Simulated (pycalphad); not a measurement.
# Phase fractions of Zr-0.58Sn (at.%)

Computed with pycalphad from the COST 507 light-alloy database (1999), at 1 atm. The data set is of 1999 and partly superseded. Amounts are mole fractions of atoms.

```json
[
 {"T (K)": "1200", "bcc": "1.000", "hcp": "-", "SNZR4": "-"},
 {"T (K)": "1100", "bcc": "-", "hcp": "?", "SNZR4": "-"},
 {"T (K)": "850", "bcc": "-", "hcp": "?", "SNZR4": "?"},
 {"T (K)": "750", "bcc": "-", "hcp": "0.978", "SNZR4": "0.022"},
 {"T (K)": "650", "bcc": "-", "hcp": "0.973", "SNZR4": "0.027"},
 {"T (K)": "550", "bcc": "-", "hcp": "0.971", "SNZR4": "0.029"}
]
```

Question: Fill in the missing entries.

Answer: 
- 1100, hcp: 1.000
- 850, hcp: 0.994
- 850, SNZR4: 0.006

Database names, with the compositions (at.%) that they take in these runs: SNZR4: Zr 80 Sn 20.
